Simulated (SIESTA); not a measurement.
# Variants of one calculation on Ba2SrI6 (P2_1/c, 18 atoms in the cell)

```xyz
18
Lattice="7.8557 0.0000 0.0000 0.0000 9.1519 0.0000 -7.6032 0.0000 11.4538" Properties=species:S:1:pos:R:3 pbc="T T T"
Ba     4.3230     8.1307     2.8257
Ba    -4.0705     1.0212     8.6282
Ba    -0.2689     3.5548     2.9013
Ba     0.5213     5.5971     8.5526
Sr     3.9278     4.5759     0.0000
Sr     0.1262     0.0000     5.7269
I     -0.8630     8.7857     8.7701
I      1.1154     0.3662     2.6837
I     -2.6862     4.2098     8.4107
I      2.9386     4.9421     3.0432
I     -1.1789     6.2492     5.0361
I      1.4313     2.9027     6.4177
I      5.2330     1.6732     0.6908
I     -4.9805     7.4786    10.7630
I      6.6390     6.1893     0.7687
I     -6.3866     2.9626    10.6852
I     -2.5850     1.6134     4.9582
I      2.8374     7.5385     6.4956
```

Base run A: GGA PBEsol, numerical atomic orbitals DZP, PseudoDojo PBEsol standard norm-conserving potentials (rewritten from UPF to PSML) (SIESTA), self-consistent single point.

Its settings: XC.functional = GGA; XC.authors = PBEsol; potentials = PseudoDojo PBEsol standard; PAO.BasisSize = DZP; PAO.EnergyShift = 0.005 Ry; MeshCutoff = 400 Ry; kgrid.MonkhorstPack = 2 2 1; OccupationFunction = FD; ElectronicTemperature = 10 K; MaxSCFIterations = 150; SCF.Mixer.Method = Pulay; SCF.Mixer.Weight = 0.2; SCF.Mixer.History = 6; SCF.DM.Tolerance = 1.0E-04.

The starting cell comes from a database of computed structures (which also holds hypothetical and non-ambient phases and stackings), without a prior relaxation at this level. Spin-orbit coupling is off. Values carry the incompleteness of an atom-centred basis. The basis of the alkali or alkaline-earth atoms may lack their empty d shell, which can raise the gap.

ΔF is the free energy per atom less that of run A. A dash stands where there is no value to compare (another energy zero or no entropy term, no result, no spin, no clean gap, or a mesh too coarse for one). 

Run A gave: pressure (GPa) 0.05; largest force (eV/Å) 0.221; gap on the mesh (eV) 3.452; k-points 4.

Runs:
- B: kgrid.MonkhorstPack: 2 2 1 → 2 1 1
- C: lattice scaled by 0.97
- D: SCF.DM.Tolerance: 1.0E-04 → default; SCF.DM.Converge: default → false; SCF.H.Converge: default → false; SCF.FreeE.Converge: default → true; SCF.FreeE.Tolerance: default → 1.0E-06 eV
- E: MeshCutoff: 400 Ry → 520 Ry
- F: MaxSCFIterations: 150 → 300; SCF.Mixer.Method: Pulay → Broyden; SCF.Mixer.Weight: 0.2 → 0.1; SCF.Mix: default → density
- G: PAO.SplitNorm: default → 0.1
- H: MaxSCFIterations: 150 → 300; SCF.Mixer.History: 6 → 3

Q: What does run G change against A?

A: The free energy falls by 11.2 meV/atom, the pressure hardly changes (0.05 to -0.02 GPa), the largest force hardly changes (0.221 to 0.225 eV/Å) and the gap on the mesh goes from 3.452 to 3.480 eV.

```json
[
 {"run": "A", "ΔF (meV/atom)": "0.00", "pressure (GPa)": "0.05", "largest force (eV/Å)": "0.221", "gap on the mesh (eV)": "3.452", "k-points": "4"},
 {"run": "B", "ΔF (meV/atom)": "9.2", "pressure (GPa)": "0.11", "largest force (eV/Å)": "0.230", "gap on the mesh (eV)": "–", "k-points": "2"},
 {"run": "C", "ΔF (meV/atom)": "30.6", "pressure (GPa)": "2.63", "largest force (eV/Å)": "0.603", "gap on the mesh (eV)": "3.789", "k-points": "4"},
 {"run": "D", "ΔF (meV/atom)": "0.00", "pressure (GPa)": "0.05", "largest force (eV/Å)": "0.221", "gap on the mesh (eV)": "3.452", "k-points": "4"},
 {"run": "E", "ΔF (meV/atom)": "0.00", "pressure (GPa)": "0.05", "largest force (eV/Å)": "0.221", "gap on the mesh (eV)": "3.452", "k-points": "4"},
 {"run": "F", "ΔF (meV/atom)": "0.00", "pressure (GPa)": "0.05", "largest force (eV/Å)": "0.221", "gap on the mesh (eV)": "3.452", "k-points": "4"},
 {"run": "G", "ΔF (meV/atom)": "-11.2", "pressure (GPa)": "-0.02", "largest force (eV/Å)": "0.225", "gap on the mesh (eV)": "3.480", "k-points": "4"},
 {"run": "H", "ΔF (meV/atom)": "0.00", "pressure (GPa)": "0.05", "largest force (eV/Å)": "0.221", "gap on the mesh (eV)": "3.451", "k-points": "4"}
]
```
